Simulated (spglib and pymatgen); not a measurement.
Simulated powder pattern, Cu Kα1, λ = 1.54056 Å (kinematic, ideal powder, no thermal factors, no anomalous dispersion; the 14 strongest lines at most, above 1 %, up to 2θ = 90°):

```
2θ (°)  I/Imax (%)
------  ----------
14.14          9.2
20.30          9.1
25.19           10
25.66           17
28.34           14
29.64          100
30.99          9.6
32.07           42
32.22           38
45.31           15
50.43           52
50.46          9.6
50.63           31
56.73           16
```

Question: Pick the candidate that matches the pattern.
A. Zn3P2, P4₂/nmc, origin choice 1 (No. 137), a = b = 8.0364 Å, c = 11.3200 Å, α = β = γ = 90.00°
B. Cu2P7, C2/m (No. 12), a = 12.6352 Å, b = 7.2323 Å, c = 14.6225 Å, α = γ = 90.00°, β = 107.55°
C. NdP2, P2₁/c (No. 14), a = 4.0379 Å, b = 6.5869 Å, c = 10.1448 Å, α = γ = 90.00°, β = 105.37°
D. AgP15, P-1 (No. 2), a = 7.1413 Å, b = 9.0778 Å, c = 11.4721 Å, α = 100.33°, β = 97.66°, γ = 107.35°

Answer: B, Cu2P7, C2/m (No. 12), a = 12.6352 Å, b = 7.2323 Å, c = 14.6225 Å, α = γ = 90.00°, β = 107.55°

Other candidates: Zn3P2, DFT-relaxed, Materials Project mp-2071; NdP2, DFT-relaxed, Materials Project mp-1209849; AgP15, DFT-relaxed, Materials Project mp-1195243.

Coordinates from mp-28034 of the Materials Project (computed, not measured). By spglib and pymatgen, symprec 0.01 Å.
